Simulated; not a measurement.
Potential energy curve for PH, triplet.

Computed with: UHF/cc-pVTZ; UMP2 = MP2 on UHF/cc-pVTZ, frozen core; UCCSD = CCSD on UHF/cc-pVTZ, frozen core run with an electronic-structure code; UCCSD(T) = CCSD(T) on UHF/cc-pVTZ, frozen core run with an electronic-structure code; CASSCF(6,5)/cc-pVTZ; MRCISD+Q = FIC MRCISD+Q on CASSCF(6,5)/cc-pVTZ, frozen core; NEVPT2 = SC NEVPT2 on CASSCF(6,5)/cc-pVTZ, frozen core run with an electronic-structure code; NEVPT4(SD) = unnamed code with FIC NEVPT4(SD) on CASSCF(6,5)/cc-pVTZ, frozen core; UCCSDT = unnamed code with CCSDT on UHF/cc-pVTZ, frozen core; UCCSDT(Q) = CCSDT(Q) on UHF/cc-pVTZ, frozen core; UKS-PBE0 = unrestricted PBE0/cc-pVTZ; UKS-B3LYP = unrestricted B3LYP/cc-pVTZ run with an electronic-structure code; UKS-PBE = unrestricted PBE/cc-pVTZ; FCI = full CI/cc-pVTZ, frozen core.

All curves are set to zero at 1.44 Å and compared with full CI in the same basis at 1.44, 1.50, 1.56, 1.63, 1.74, 1.86, 2.03, 2.19, 2.43, 2.69, 3.05, 3.45, 3.96, 4.65 Å.

Which method stays most parallel to full CI over these points, and which least?

UCCSDT(Q) has the smallest spread and UHF the largest. In order (kJ/mol): UCCSDT(Q) 0.74, MRCISD+Q 1.67, UCCSDT 1.81, NEVPT4(SD) 4.29, UCCSD(T) 8.80, UCCSD 14.82, NEVPT2 14.98, UKS-PBE0 21.21, UKS-PBE 23.37, UKS-B3LYP 26.31, CASSCF(6,5) 43.93, UMP2 50.80, UHF 99.53.

Errors against full CI at some of the points (kJ/mol):

```tsv
method	1.74 Å	2.19 Å	3.05 Å	3.45 Å	4.65 Å
UCCSDT(Q)	0.0	0.0	0.1	0.1	-0.5
MRCISD+Q	0.5	0.4	-0.9	-1.1	-1.1
UCCSDT	0.1	0.6	0.8	0.3	-0.5
NEVPT4(SD)	-0.2	-1.4	-3.9	-4.2	-4.3
UCCSD(T)	0.6	5.0	3.3	0.6	-0.8
UCCSD	2.5	10.8	2.0	-1.1	-2.7
NEVPT2	-2.1	-7.1	-13.8	-14.6	-15.0
UKS-PBE0	2.4	18.3	14.8	13.9	13.7
UKS-PBE	-5.5	0.3	15.5	16.6	17.5
UKS-B3LYP	0.3	11.3	21.4	23.7	26.1
CASSCF(6,5)	-6.6	-20.5	-40.4	-42.7	-43.9
UMP2	7.8	31.3	-13.1	-17.6	-19.4
UHF	13.6	-0.4	-70.7	-77.0	-79.9
```

The unrestricted determinant behind UHF, UMP2, UCCSD, UCCSD(T), UCCSDT, UCCSDT(Q) is spin-contaminated at 2.03 to 4.65 Å (<S²> up to 3.0, against 2.00 for a pure triplet). The unrestricted determinant behind UKS-PBE0 is spin-contaminated at 2.19 to 4.65 Å (<S²> up to 3.0, against 2.00 for a pure triplet). The unrestricted determinant behind UKS-B3LYP, UKS-PBE is spin-contaminated at 2.43 to 4.65 Å (<S²> up to 3.0, against 2.00 for a pure triplet).
